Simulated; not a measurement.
Worked example: self-consistent single point of CdS (R3m, 2 atoms in the cell) in the unnamed code.

Level of theory: PBE, harder PAW files (source: dft) (plane waves; the unnamed code).

```
CdS
1.0
    0.00000     2.89545     2.89545
    2.89545     0.00000     2.89545
    2.89545     2.89545     0.00000
Cd S
1 1
Direct
  0.00498   0.00498   0.00498
  0.25000   0.25000   0.25000
```

Reference input (self-consistent single point, DFT, PBE, plane waves, default PAW files): basis.ecutwfc = 420 eV; kpoints.mp_grid.grid = 7 7 7; hamiltonian.xc = pbe; hamiltonian.pseudopotentials = {kind: paw} (the program's default PAW files); scf.occupations.method = fermi_dirac; scf.occupations.width = 0.02 eV. This run's input differs from it in these lines:

Input for the unnamed code:
```diff
@@ -9,3 +9,3 @@
 basis:
-  ecutwfc: 420.0
+  ecutwfc: 440.0
 kpoints:
@@ -17,2 +17,3 @@
     kind: paw
+    source: dft
 scf:
```

Output (repeated stretches shortened):

```
SCF iter   1: F=—  HF=-9159.253575 eV  |F-HF|=—  |Δ(HF+E_count)|=         —  Δρ=3.14e-2  dr2=3.71e-1  ethr=3.10e-3  ⟨swp⟩=5.2  Hψ=4065  notcnv=0
all-band conjugate gradients solve this SCF's bands
preconditioner: auto → none
SCF iter   2: F=—  HF=-9159.168804 eV  |F-HF|=—  |Δ(HF+E_count)|=   8.48e-2  Δρ=1.38e-2  dr2=4.09e-2  ethr=1.43e-3  ⟨swp⟩=2.0  Hψ=1628  notcnv=0
SCF iter   3: F=—  HF=-9159.169108 eV  |F-HF|=—  |Δ(HF+E_count)|=   3.05e-4  Δρ=5.71e-3  dr2=7.32e-3  ethr=1.57e-4  ⟨swp⟩=2.8  Hψ=1338  notcnv=0
SCF iter   4: F=—  HF=-9159.170530 eV  |F-HF|=—  |Δ(HF+E_count)|=   1.42e-3  Δρ=1.64e-3  dr2=1.36e-3  ethr=2.82e-5  ⟨swp⟩=2.1  Hψ=1300  notcnv=0
SCF iter   5: F=—  HF=-9159.170133 eV  |F-HF|=—  |Δ(HF+E_count)|=   3.97e-4  Δρ=2.27e-4  dr2=9.70e-6  ethr=5.21e-6  ⟨swp⟩=2.1  Hψ=1287  notcnv=0
SCF iter   6: F=—  HF=-9159.170151 eV  |F-HF|=—  |Δ(HF+E_count)|=   1.77e-5  Δρ=2.60e-5  dr2=2.63e-7  ethr=3.73e-8  ⟨swp⟩=2.3  Hψ=1556  notcnv=0
SCF iter   7: F=-9159.170151 eV  HF=-9159.170151 eV  |F-HF|=8.73e-9  |Δ(HF+E_count)|=   2.77e-8  Δρ=5.52e-6  dr2=8.60e-9  ethr=3.85e-10  ⟨swp⟩=6.2  Hψ=3364  notcnv=0
SCF 1 converged in 7 iterations: F = -9159.170151 eV  dr2 = 8.60e-9
Free energy (F): -9159.170151 eV
Internal energy: -9159.170151 eV  (E = F + TS)
E sigma→0 (E₀):  -9159.170151 eV
Fermi energy:    7.798538 eV
--- Forces (eV/Å), atoms counted from 1 ---
  atom   1  Cd    -0.17862344    -0.17862344    -0.17862344
  atom   2  S      0.17859985     0.17859985     0.17859985
--- Stress (GPa, compression-positive) ---
        4.466828       0.809708       0.809708
        0.809708       4.466828       0.809708
        0.809708       0.809708       4.466828
  P = ⅓ Tr σ = 4.4668 GPa (44.668 kbar)
  The stress holds the Pulay correction. Without it, at fixed plane waves, as pw.x and ABINIT print it: P = 3.8602 GPa
```

The run converged in 7 iterations. Against the reference run the pressure hardly changes (4.43 to 4.47 GPa), the largest force stays at 0.309 eV/Å and the gap on the mesh hardly changes (1.186 to 1.187 eV).

The starting cell has typed, rounded lattice constants, without a prior relaxation at this level. Its lattice was rescaled by up to half a per cent. One atom was moved a little off its site on purpose. The unnamed code's pressure includes its estimate of the finite-basis (Pulay) stress. Without the estimate this run gives 3.86 GPa. The cutoff lies below the one recommended for these files.
